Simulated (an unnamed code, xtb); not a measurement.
One start, two levels: Al(Me)3(OH2), start shape: seesaw, trans C/O.

```xyz
16

Al     0.5560    -0.2064     0.1701
C     -1.0447    -0.6460     1.3052
H     -1.9243    -0.8235     0.6811
H     -1.3351     0.1595     1.9894
H     -0.9336    -1.5460     1.9198
C      0.4499     1.2731    -1.1879
H     -0.3326     2.0134    -0.9882
H      0.2315     0.8794    -2.1839
H      1.3831     1.8350    -1.2885
C     -0.0652    -1.5232    -1.2160
H     -1.1473    -1.6976    -1.2067
H      0.4081    -2.5077    -1.1458
H      0.1620    -1.1651    -2.2231
O      1.1630     1.0802     1.5243
H      1.4470     0.8575     2.4141
H      0.9822     2.0175     1.4363
```
Charge 0, spin multiplicity 1.

With GFN2-xTB (xtb 6.7.1) the first stationary point (minimum) lies 39.5 kcal/mol below the start; the intended bonds are there, in a shape that is four-coordinate with largest angles of 121° and 117°; point group Cs.

Problem. What does B3LYP (VWN5)/def2-TZVP, restricted (unnamed code) give from the same start?

Solution. The same connectivity: the first stationary point (minimum) lies 57.2 kcal/mol below the start; the intended bonds are there, in a shape that is four-coordinate with largest angles of 118° and 118°; point group Cs.
Bond lengths (Å): Al1–C2 1.986, Al1–C6 1.986, Al1–C10 1.975, Al1–O14 2.082, C2–H3 1.096, C2–H4 1.096, C2–H5 1.097, C6–H7 1.096, C6–H8 1.096, C6–H9 1.097, C10–H11 1.096, C10–H12 1.095, C10–H13 1.095, O14–H15 0.966 (the first ones only); angles (°): C2–Al1–C6 117.9, C2–Al1–C10 117.8, C2–Al1–O14 96.7, C6–Al1–C10 117.8, C6–Al1–O14 96.7, C10–Al1–O14 102.1, Al1–C2–H3 110.6, Al1–C2–H4 113.5, Al1–C2–H5 113.1, H3–C2–H4 106.0, H3–C2–H5 105.7, H4–C2–H5 107.5, Al1–C6–H7 113.5, Al1–C6–H8 110.5 (the first ones only).  Bonds are judged by distance (1.2 times the sum of covalent radii, 1.32 for bridging hydrogen, 1.5 where pieces are held stiffly; atoms across a flat four-ring of two O, N, S or halogen bridges, and doubly bridged s-block atoms, are not joined).
